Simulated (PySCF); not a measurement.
Gas-phase reaction: 2 GeHF₃ + 4 H → Ge₂H₆ + 6 F

Method: PySCF energies plus ideal-gas RRHO corrections (1 bar). † marks an energy on the PBE0/def2-TZVP geometry and frequencies. MP2 and CCSD(T) freeze the core. Open shells (unrestricted): H (multiplicity 2), F (multiplicity 2, electronic degeneracy 6); the rest are closed-shell singlets. Spin-orbit splitting is ignored; it lowers the true energy and changes the entropy of F. B3LYP is the form with VWN-RPA correlation. Ge: all electrons, no relativistic terms. GeHF₃: computed as isolated molecules; such fragments, hydroxides, amides, oligomers or adducts are transient or little studied in the gas. MP2 isn't extrapolated to the basis-set limit; its ΔH°(298 K) is 1607.4 kJ in def2-SVP and 1710.0 kJ in def2-TZVPP. CCSD(T) isn't extrapolated to the basis-set limit; its ΔH°(298 K) is 1389.2 kJ in def2-SVP and 1483.8 kJ in def2-TZVPP. The harmonic model lacks anharmonicity and excited electronic states, which grow with temperature; levels with a mode under 35 cm⁻¹ are left out. Internal rotation in Ge₂H₆ is treated as a harmonic vibration of one conformer, which makes the entropy rough.

```csv
level,"ΔE electronic, kJ","ΔH°(298 K), kJ","ΔS°(298 K), J/K","ΔG°(1000 K), kJ"
B3LYP/def2-TZVP†,1435,1475,215,1269
CCSD(T)/def2-SVP†,1349,1389,215,1183
CCSD(T)/def2-TZVPP†,1444,1484,215,1278
MP2/def2-TZVPP†,1670,1710,215,1504
ωB97M-V/def2-TZVP†,1485,1525,215,1319
```
ΔH° is lowest at CCSD(T)/def2-SVP† and highest at MP2/def2-TZVPP†. No reference value is set beside these.
